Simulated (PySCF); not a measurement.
Gas-phase reaction: CH3GeH3 + 3 CH3Cl + 2 C = Ge(CH3)4 + CH3CCl3

Method: PySCF energies plus ideal-gas RRHO corrections (1 bar). † marks an energy on the PBE0/def2-TZVP geometry and frequencies; other levels use their own. MP2 and CCSD(T) freeze the core. 6-31G* has spherical d functions here. Open shells (unrestricted): C (multiplicity 3, electronic degeneracy 9); the rest are closed-shell singlets. Spin-orbit splitting is ignored; it lowers the true energy and changes the entropy of C. Ge: all electrons, no relativistic terms. MP2 isn't extrapolated to the basis-set limit; its ΔH°(298 K) is -1504.7 kJ in def2-SVP and -1532.5 kJ in def2-TZVPP. CCSD(T) isn't extrapolated to the basis-set limit. The harmonic model lacks anharmonicity and excited electronic states, which grow with temperature; levels with a mode under 35 cm⁻¹ are left out. Internal rotation in CH3GeH3, Ge(CH3)4, CH3CCl3 is treated as a harmonic vibration of one conformer, which makes the entropy rough.

| level | ΔE electronic, kJ | ΔH°(298 K), kJ | ΔS°(298 K), J/K | ΔG°(1600 K), kJ |
|---|---|---|---|---|
| BLYP/def2-TZVP† | -1436 | -1393 | -591 | -481 |
| CCSD(T)/def2-SVP† | -1464 | -1421 | -591 | -508 |
| HF/6-31G* | -1039 | -993 | -600 | -62 |
| M06-2X/def2-TZVP† | -1535 | -1492 | -591 | -580 |
| MP2/def2-SVP† | -1548 | -1505 | -591 | -592 |
| MP2/def2-TZVPP† | -1575 | -1533 | -591 | -620 |
| PBE/def2-SVP | -1622 | -1579 | -588 | -673 |
| PBE0/def2-SVP† | -1586 | -1543 | -591 | -631 |
| PBE0/def2-TZVP | -1545 | -1503 | -591 | -590 |
| r2SCAN/def2-TZVP† | -1537 | -1494 | -591 | -581 |
ΔH° is lowest at PBE/def2-SVP and highest at HF/6-31G*. No reference value is set beside these.
